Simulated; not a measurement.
A self-consistent single point of MnO (Fm-3m, 4 atoms in the cell) with the unnamed code.

Computed with PBE (plane waves, PAW; the unnamed code).

```xyz
4
Lattice="4.5066 2.2533 2.2533 2.2533 4.5066 2.2533 2.2533 2.2533 4.5066" Properties=species:S:1:pos:R:3 pbc="T T T"
Mn     0.0000     0.0000     0.0000
Mn     4.5066     4.5066     4.5066
O      2.2533     2.2533     2.2533
O      6.7599     6.7599     6.7599
```
Moments meant for the start (each program seeds them in its own way; μB, in the order of the atoms Mn Mn O O): 5.0 -5.0 0.0 0.0.

Reference input (self-consistent single point, DFT, PBE, plane waves, default PAW files): basis.ecutwfc = 30.9 Ry; kpoints.mp_grid.grid = 6 6 6; hamiltonian.xc = pbe; hamiltonian.pseudopotentials = {kind: paw} (the program's default PAW files); magnetization.spin_polarized = true; scf.occupations.method = fermi_dirac; scf.occupations.width = 0.0007 Ry. This run's input differs from it in these lines:

Input for the unnamed code:
```diff
@@ -21,3 +21,3 @@
 scf:
-  occupations: { method: fermi_dirac, width: 0.0007 Ry }
+  occupations: { method: methfessel_paxton, width: 0.022 Ry }
 output:
```

The program printed (abridged):

```
SCF iter   1: F=—  HF=-8933.867026 eV  |F-HF|=—  |Δ(HF+E_count)|=         —  Δρ=9.17e-2 (↑9.17e-2 ↓9.17e-2)  dr2=1.24e1  dr2_m=1.01e-1  M=0.000 μB ∫|m|=8.895 μB  β_m=0.30  ethr=3.10e-3  ⟨swp⟩=4.2  Hψ=3447  notcnv=0
Mixer restart at iter 1: flushing history
all-band conjugate gradients solve this SCF's bands
preconditioner: auto → none
   [... lines left out ...]
SCF iter  10: F=—  HF=-8932.583725 eV  |F-HF|=—  |Δ(HF+E_count)|=   1.91e-6  S|Δr|=    0.00e0  Δρ=1.41e-5 (↑1.41e-5 ↓1.41e-5)  dr2=7.51e-8  dr2_m=5.29e-8  M=0.000 μB ∫|m|=9.129 μB  β_m=0.57  ethr=2.63e-8  ⟨swp⟩=2.3  Hψ=1235  notcnv=0  defer=147
SCF iter  11: F=-8932.583725 eV  HF=-8932.583725 eV  |F-HF|=1.01e-9  |Δ(HF+E_count)|=   1.39e-8  S|Δr|=    0.00e0  Δρ=4.11e-6 (↑4.11e-6 ↓4.11e-6)  dr2=5.07e-9  dr2_m=4.26e-9  M=0.000 μB ∫|m|=9.129 μB  ethr=1.79e-10  ⟨swp⟩=7.8  Hψ=4799  notcnv=0
SCF 1 converged in 11 iterations: F = -8932.583725 eV  dr2 = 5.07e-9
Stability not checked (fill_not_monotonic)
Magnetization: 0.0000 μB (21.0000 up, 21.0000 down)
Absolute magnetization: 9.1303 μB (∫|ρ↑−ρ↓|, with the PAW one-centre terms)
Spin contamination: 4.7128 ħ² per cell (⟨S²⟩ above its minimum at these occupations)
Per-site moments (μB) at R_I (Å): [(4.108666943901919, 0.9294862500000001), (-4.108666943901913, 0.9294862499999983), (4.2403226471677083e-16, 0.9294862500000001), (-4.1570318127483255e-16, 0.9294862499999983)]
Free energy (F): -8932.583725 eV
Internal energy: -8932.617767 eV  (E = F + TS)
E sigma→0 (E₀):  -8932.592235 eV
   [... lines left out ...]
Fermi energy:    11.921570 eV
   [... lines left out ...]
  atom   1  Mn    -0.00000000     0.00000000     0.00000000
   [... zero for the other atoms too ...]
--- Stress (GPa, compression-positive) ---
       -6.162787      -1.531475      -1.531475
       -1.531475      -6.162787      -1.531475
       -1.531475      -1.531475      -6.162787
  P = ⅓ Tr σ = -6.1628 GPa (-61.628 kbar)
  The stress holds the Pulay correction. Without it, at fixed plane waves, as pw.x and ABINIT print it: P = -6.7424 GPa
```

The run converged in 11 iterations. Against the reference run the free energy goes up by 5.3 meV/atom and the pressure hardly changes (-6.15 to -6.16 GPa).

The starting cell has typed, rounded lattice constants, without a prior relaxation at this level. Its lattice was rescaled by a random factor within 2.5 % of one. The magnetic order is the one reached from the typed start; others were not searched systematically. With a pressure of about -6 GPa the cell is away from its equilibrium volume at this level. The unnamed code's pressure includes its estimate of the finite-basis (Pulay) stress. Without the estimate this run gives -6.74 GPa.
